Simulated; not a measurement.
DFT, PBE, plane waves, the program's default PAW files: Li4CoTeO6 (from the phase in space group 5, mp-1222462) (Li4O6CoTe), 12 atoms, spin-polarised from a ferromagnetic start (3 μB on Co). Basis and mesh were picked for this test and aren't claimed converged.

| Quantity | Value |
|---|---|
| cell | 5.23, 5.23, 5.23 Å; 100.2, 100.2, 119.5° |
| task | single point |
| k mesh | 4×4×4 |
| hamiltonian.xc | pbe |
| kind of files | paw |
| scf.occupations.method | fermi_dirac |
| scf.occupations.width | 0.05 eV |
| output.forces | true |
| magnetization.spin_polarized | true |
| binding of workers (--pin) | off |
| k-point pools (--kpoint-pools) | 1 |
| memory maximum (--max-ram) | 8GiB |
| accuracy | medium (default) |
| basis.precision | auto (default) |
| basis.xc_grid | 2 (default) |
| scf.mixing.algorithm | auto (default) |
| scf.mixing.preconditioner | auto (default) |
| scf.convergence.dr2_threshold | 1e-07 (default) |
| scf.lower_state_search | light (default) |
| k-points after symmetry (for each spin) | 24 |
| bands at the start | 54 |
| electrons | 81 |
| plane waves at Γ | 2261 |
| cutoff (eV) | 420 |
| FFT grid | 36×36×36 |
| symmetry operations | 2 |

One run each.

All on 4 threads. Base settings, kept where nothing else is said: scf.eigensolver.kind = auto (default), scf.eigensolver.mixed_precision = false (default), scf.eigensolver.cushion = auto (default), scf.eigensolver.full_accuracy = false (default), scf.algorithm = auto (default) (scf.eigensolver.max_subspace_factor, scf.eigensolver.real_solve not set). The settings tried:
- scf.eigensolver.kind = davidson, scf.eigensolver.max_subspace_factor = 6
- scf.eigensolver.full_accuracy = true
- scf.algorithm = direct_min
- scf.eigensolver.kind = davidson
- scf.eigensolver.kind = davidson, scf.eigensolver.max_subspace_factor = 2
- scf.eigensolver.mixed_precision = true
- scf.eigensolver.kind = davidson, scf.eigensolver.cushion = true
- scf.algorithm = density_mixing
- scf.eigensolver.kind = davidson, scf.eigensolver.mixed_precision = true
- scf.eigensolver.real_solve = false
- the base settings

Problem. Name the extremes by applications of H to a band: fewest, most, and any that don't converge.

Solution. Fewest applications of H to a band, with those close behind: scf.eigensolver.real_solve = false (102960); the base settings (103061); scf.algorithm = density_mixing (103061). Most among those that reach the base run's result: scf.algorithm = direct_min (419726). All converged.

```
setting                                                                   applications of H to a band  SCF iterations (all cycles of the run, searches included)        end
------------------------------------------------------------------------  ---------------------------  ---------------------------------------------------------  ---------
scf.eigensolver.real_solve = false                                                             102960                                                         20  converged
the base settings                                                                              103061                                                         20  converged
scf.algorithm = density_mixing                                                                 103061                                                         20  converged
scf.eigensolver.kind = davidson, scf.eigensolver.max_subspace_factor = 2                       133858                                                         19  converged
scf.eigensolver.kind = davidson                                                                136440                                                         20  converged
scf.eigensolver.kind = davidson, scf.eigensolver.max_subspace_factor = 6                       136440                                                         20  converged
scf.eigensolver.kind = davidson, scf.eigensolver.cushion = true                                141239                                                         20  converged
scf.eigensolver.kind = davidson, scf.eigensolver.mixed_precision = true                        162488                                                         20  converged
scf.eigensolver.mixed_precision = true                                                         162488                                                         20  converged
scf.eigensolver.full_accuracy = true                                                           279998                                                         21  converged
scf.algorithm = direct_min                                                                     419726                                                         11  converged
```

An iteration's cost differs between solvers, so these counts don't give the time.

Keys are those of the program.
